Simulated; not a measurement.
Convergence test for SrTiO3 (P1, 5 atoms in the cell)

```
CELL_PARAMETERS angstrom
      3.91270     0.00000     0.00000
      0.00000     3.91270     0.00000
      0.00000     0.00000     3.91270
ATOMIC_POSITIONS crystal
  Sr 0.00773 0.99275 0.99927
  Ti 0.52837 0.51082 0.51041
  O  0.49685 0.01131 0.50404
  O  0.99135 0.50366 0.48886
  O  0.47570 0.48146 0.99741
```

Method: HSE06, default PAW files made with PBE (plane waves).

The starting cell comes from a database of computed structures (which also holds hypothetical and non-ambient phases and stackings), without a prior relaxation at this level. Its atoms were displaced at random from the sites of space group no. 221. The program's pressure includes its estimate of the finite-basis (Pulay) stress.

Held fixed: basis.ecutwfc = 420 eV; hamiltonian.xc = hse06; hamiltonian.pseudopotentials = {kind: paw} (the program's default PAW files); scf.occupations.method = fixed.

ΔF is the free energy per atom less that of the last row (6 6 6).

```json
[
 {"kpoints.mp_grid.grid": "2 2 2", "ΔF (meV/atom)": "86.3", "pressure (GPa)": "0.14", "largest force (eV/Å)": "1.331", "gap on the mesh (eV)": "3.317", "k-points": "8", "iterations": "22", "rough core time (s)": "9"},
 {"kpoints.mp_grid.grid": "3 3 3", "ΔF (meV/atom)": "8.2", "pressure (GPa)": "-1.05", "largest force (eV/Å)": "0.945", "gap on the mesh (eV)": "3.856", "k-points": "14", "iterations": "18", "rough core time (s)": "20"},
 {"kpoints.mp_grid.grid": "4 4 4", "ΔF (meV/atom)": "0.90", "pressure (GPa)": "-1.14", "largest force (eV/Å)": "0.919", "gap on the mesh (eV)": "3.460", "k-points": "36", "iterations": "19", "rough core time (s)": "50"},
 {"kpoints.mp_grid.grid": "6 6 6", "ΔF (meV/atom)": "0.00", "pressure (GPa)": "-1.15", "largest force (eV/Å)": "0.915", "gap on the mesh (eV)": "3.462", "k-points": "112", "iterations": "19", "rough core time (s)": "200"}
]
```

Pressure within 0.05 GPa of the last row: from kpoints.mp_grid.grid = 4 4 4 on; the one before it is off by 0.097 GPa. Only the last setting checks this, so the series should go further.

Largest force within 0.01 eV/Å of the last row: from kpoints.mp_grid.grid = 4 4 4 on; the one before it is off by 0.030 eV/Å. Only the last setting checks this, so the series should go further.

The gap is read on the k-point mesh of the run and can differ from the gap over the whole zone at this level.

Keys are those of the program.
